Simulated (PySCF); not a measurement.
PySCF input for Mg(GeH3)(OSiH3) (GeH6MgOSi), SMILES [SiH3][O][Mg][GeH3], TDA-PBE/def2-SVPD. Geometry optimised at B3LYP-D3(BJ)/def2-SVP. The structure was generated by enumeration; whether it is a known compound was not checked. Other conformers were not sampled.

```python
import numpy as np
from pyscf import gto, scf, dft, tdscf

mol = gto.M(
    atom='''
    Mg    0.00000000   -0.00000000   -0.23580488
    Ge   -0.00000000    0.00000000    2.33018361
    H     0.78727382    1.18996667    2.93630762
    H    -1.42417828    0.08681580    2.93630762
    H     0.63690446   -1.27678247    2.93630761
    O    -0.00000000   -0.00000000   -2.04020960
    Si    0.00000000    0.00000000   -3.68158127
    H     0.69815928   -1.20748845   -4.22710839
    H     0.69663602    1.20836790   -4.22710839
    H    -1.39479531   -0.00087946   -4.22710839
    ''',
    basis='def2-SVPD',
    charge=0,
    spin=0,
    symmetry=True,
    max_memory=1600,
    verbose=4,
)
mf = dft.RKS(mol, xc='pbe').density_fit(auxbasis='def2-universal-jkfit')
mf.grids.level = 3
mf.conv_tol = 1e-9
mf.max_cycle = 100
mf.kernel()
mf.grids = dft.Grids(mol).set(level=1).build(with_non0tab=True)  # coarser grid for the response kernel
td = tdscf.TDA(mf)
td.singlet = True
td.nstates = 10
td.conv_tol = 1e-4
td.positive_eig_threshold = 1e-6
td.kernel(x0=td.get_init_guess(mf, 15))
td.analyze()
tt = tdscf.TDA(mf)
tt.singlet = False
tt.nstates = 4
tt.conv_tol = 1e-4
tt.positive_eig_threshold = 1e-6
tt.kernel(x0=tt.get_init_guess(mf, 9))
tt.analyze(verbose=3)
```

Output:

```
PySCF version 2.14.0

[INPUT] verbose = 4
[INPUT] num. atoms = 10
[INPUT] num. electrons = 72
[INPUT] charge = 0
[INPUT] spin (= nelec alpha-beta = 2S) = 0
[INPUT] symmetry True subgroup None
[INPUT] Mole.unit = angstrom
[INPUT] Symbol           X                Y                Z      unit          X                Y                Z       unit  Magmom
[INPUT]  1 Mg     0.000000000000   0.000000000000  -0.235804880000 AA    0.000000000000   0.000000000000  -0.445606642036 Bohr   0.0
[INPUT]  2 Ge     0.000000000000   0.000000000000   2.330183610000 AA    0.000000000000   0.000000000000   4.403408842850 Bohr   0.0
[INPUT]  3 H      0.787273820000   1.189966670000   2.936307620000 AA    1.487731904840   2.248711103661   5.548817219273 Bohr   0.0
[INPUT]  4 H     -1.424178280000   0.086815800000   2.936307620000 AA   -2.691306901754   0.164058085285   5.548817219273 Bohr   0.0
[INPUT]  5 H      0.636904460000  -1.276782470000   2.936307610000 AA    1.203574996914  -2.412769188946   5.548817200376 Bohr   0.0
[INPUT]  6 O      0.000000000000   0.000000000000  -2.040209600000 AA    0.000000000000   0.000000000000  -3.855437380708 Bohr   0.0
[INPUT]  7 Si     0.000000000000   0.000000000000  -3.681581270000 AA    0.000000000000   0.000000000000  -6.957180305628 Bohr   0.0
[INPUT]  8 H      0.698159280000  -1.207488450000  -4.227108390000 AA    1.319329830524  -2.281822469076  -7.988077155951 Bohr   0.0
[INPUT]  9 H      0.696636020000   1.208367900000  -4.227108390000 AA    1.316451286307   2.283484388716  -7.988077155951 Bohr   0.0
[INPUT] 10 H     -1.394795310000  -0.000879460000  -4.227108390000 AA   -2.635781135728  -0.001661938538  -7.988077155951 Bohr   0.0

nuclear repulsion = 317.429329169023
point group symmetry = C3, use subgroup C1
symmetry origin: [-2.62461953e-10 -2.62461962e-10  1.57477310e-09]
symmetry axis x: [ 9.27407135e-01  3.74053480e-01 -1.14408024e-10]
symmetry axis y: [-3.74053480e-01  9.27407135e-01 -7.98644832e-11]
symmetry axis z: [7.62292190e-11 1.16861935e-10 1.00000000e+00]
num. orbitals of irrep A = 154
number of shells = 66
number of NR pGTOs = 254
number of NR cGTOs = 154
basis = def2-SVPD
ecp = {}


[settings echo left out]
init E= -2643.60777682832
  HOMO = -0.258865834796562  LUMO = -0.0958124143759354  gap/eV = 4.43691
cycle= 1 E= -2644.10914974218  delta_E= -0.501  |g|= 1.08  |ddm|= 3.97
  HOMO = -0.0754237007634033  LUMO = -0.0482550367244685  gap/eV = 0.73930
cycle= 2 E= -2640.48624003122  delta_E= 3.62  |g|= 3.48  |ddm|=  3.6
  HOMO = -0.204094860770701  LUMO = -0.0795590812459763  gap/eV = 3.38879
cycle= 3 E= -2644.28823071423  delta_E= -3.8  |g|= 0.359  |ddm|=  3.4
  HOMO = -0.22780585659553  LUMO = -0.0695639689286676  gap/eV = 4.30598
cycle= 4 E= -2644.31557228215  delta_E= -0.0273  |g|= 0.218  |ddm|= 1.01
  HOMO = -0.237000140754612  LUMO = -0.0740906508828125  gap/eV = 4.43299
cycle= 5 E= -2644.32460172026  delta_E= -0.00903  |g|= 0.0334  |ddm|= 0.246
  HOMO = -0.239506613938317  LUMO = -0.0721513702680525  gap/eV = 4.55397
cycle= 6 E= -2644.32490436414  delta_E= -0.000303  |g|= 0.0181  |ddm|= 0.0771
  HOMO = -0.240069541285371  LUMO = -0.0724474970653777  gap/eV = 4.56123
cycle= 7 E= -2644.32496857525  delta_E= -6.42e-05  |g|= 0.00428  |ddm|= 0.0223
  HOMO = -0.24001711747272  LUMO = -0.0725427198098929  gap/eV = 4.55721
cycle= 8 E= -2644.32497282856  delta_E= -4.25e-06  |g|= 0.00124  |ddm|= 0.00637
  HOMO = -0.240027558559982  LUMO = -0.0725190939918998  gap/eV = 4.55814
cycle= 9 E= -2644.32497321261  delta_E= -3.84e-07  |g|= 0.000297  |ddm|= 0.00213
  HOMO = -0.240021549914729  LUMO = -0.0725268716481864  gap/eV = 4.55776
cycle= 10 E= -2644.32497324181  delta_E= -2.92e-08  |g|= 3.44e-05  |ddm|= 0.000599
  HOMO = -0.240018260030725  LUMO = -0.0725248764296258  gap/eV = 4.55773
cycle= 11 E= -2644.32497324216  delta_E= -3.54e-10  |g|= 4.3e-06  |ddm|= 7.94e-05
  HOMO = -0.240018730597741  LUMO = -0.0725250536979547  gap/eV = 4.55774
Extra cycle  E= -2644.32497324217  delta_E= -1.82e-12  |g|= 5.66e-06  |ddm|= 1.92e-05
converged SCF energy = -2644.32497324217
tot grids = 40072
Overwritten attributes  positive_eig_threshold  of <class 'pyscf.tdscf.rks.TDA'>


******** <class 'pyscf.tdscf.rks.TDA'> for <class 'pyscf.df.df_jk.DFRKS'> ********
nstates = 10 singlet
deg_eia_thresh = 1.000e-03
wfnsym = None
conv_tol = 0.0001
eigh lindep = 1e-12
eigh level_shift = 0
eigh max_cycle = 100


Excitation energies (eV)
[4.66620513 4.66622138 5.1535453  5.15355005 5.15458588 5.1812638
 5.43203268 5.54428166 5.54429882 6.2639174 ]

** Singlet excitation energies and oscillator strengths **
Excited State   1:    A      4.66621 eV    265.71 nm  f=0.0067
      34 -> 37       -0.70411
Excited State   2:    A      4.66622 eV    265.71 nm  f=0.0067
      35 -> 37       -0.70411
Excited State   3:    A      5.15355 eV    240.58 nm  f=0.0004
      34 -> 39       -0.49642
      35 -> 38       -0.50088
Excited State   4:    A      5.15355 eV    240.58 nm  f=0.0004
      34 -> 38       -0.49887
      35 -> 39        0.49844
Excited State   5:    A      5.15459 eV    240.53 nm  f=0.0000
      34 -> 39       -0.49312
      35 -> 38        0.48845
Excited State   6:    A      5.18126 eV    239.29 nm  f=0.2887
      34 -> 38        0.18919
      35 -> 39        0.18932
      36 -> 37       -0.63229
Excited State   7:    A      5.43203 eV    228.25 nm  f=0.3414
      34 -> 38        0.44340
      35 -> 39        0.44344
      36 -> 37        0.26007
Excited State   8:    A      5.54428 eV    223.63 nm  f=0.1394
      36 -> 38        0.68144
Excited State   9:    A      5.54430 eV    223.62 nm  f=0.1394
      36 -> 39        0.68143
Excited State  10:    A      6.26392 eV    197.93 nm  f=0.0262
      32 -> 37       -0.45573
      33 -> 37        0.51965

** Transition electric dipole moments (AU) **
state          X           Y           Z        Dip. S.      Osc.
  1        -0.0013     -0.2420      0.0000      0.0586      0.0067
  2        -0.2420      0.0013     -0.0000      0.0586      0.0067
  3         0.0034      0.0573     -0.0000      0.0033      0.0004
  4         0.0573     -0.0034      0.0002      0.0033      0.0004
  5         0.0001      0.0003      0.0006      0.0000      0.0000
  6        -0.0001     -0.0000     -1.5081      2.2743      0.2887
  7         0.0001     -0.0000      1.6016      2.5652      0.3414
  8         0.1538     -1.0012     -0.0001      1.0261      0.1394
  9        -1.0012     -0.1538      0.0002      1.0261      0.1394
 10        -0.3684      0.1874      0.0001      0.1708      0.0262

** Transition velocity dipole moments (imaginary part, AU) **
state          X           Y           Z        Dip. S.      Osc.
  1        -0.0002     -0.0335      0.0000      0.0011      0.0044
  2        -0.0336      0.0002     -0.0000      0.0011      0.0044
  3         0.0006      0.0080     -0.0000      0.0001      0.0002
  4         0.0080     -0.0006      0.0000      0.0001      0.0002
  5         0.0000      0.0000      0.0001      0.0000      0.0000
  6        -0.0000     -0.0000     -0.2551      0.0651      0.2279
  7         0.0000      0.0000      0.2891      0.0836      0.2790
  8         0.0123     -0.0803     -0.0000      0.0066      0.0216
  9        -0.0803     -0.0123      0.0000      0.0066      0.0216
 10        -0.0726      0.0369      0.0000      0.0066      0.0192

** Transition magnetic dipole moments (imaginary part, AU) **
state          X           Y           Z
  1        -0.1275      0.0007     -0.0000
  2         0.0007      0.1274      0.0000
  3        -0.0734      0.0036      0.0001
  4         0.0036      0.0733      0.0000
  5        -0.0003      0.0002     -0.0218
  6        -0.0000      0.0000      0.0001
  7         0.0000     -0.0000      0.0005
  8        -0.2297     -0.0354     -0.0000
  9        -0.0353      0.2297      0.0000
 10         0.1001      0.1979     -0.0001


******** <class 'pyscf.tdscf.rks.TDA'> for <class 'pyscf.df.df_jk.DFRKS'> ********
nstates = 4 triplet
deg_eia_thresh = 1.000e-03
wfnsym = None
conv_tol = 0.0001
eigh lindep = 1e-12
eigh level_shift = 0
eigh max_cycle = 100


Excitation energies (eV)
[4.22230178 4.51836738 4.51837134 4.59046916]

** Triplet excitation energies and oscillator strengths **
Excited State   1:    A      4.22230 eV    293.64 nm  f=0.0000
Excited State   2:    A      4.51837 eV    274.40 nm  f=0.0000
Excited State   3:    A      4.51837 eV    274.40 nm  f=0.0000
Excited State   4:    A      4.59047 eV    270.09 nm  f=0.0000
```

The run crashed.
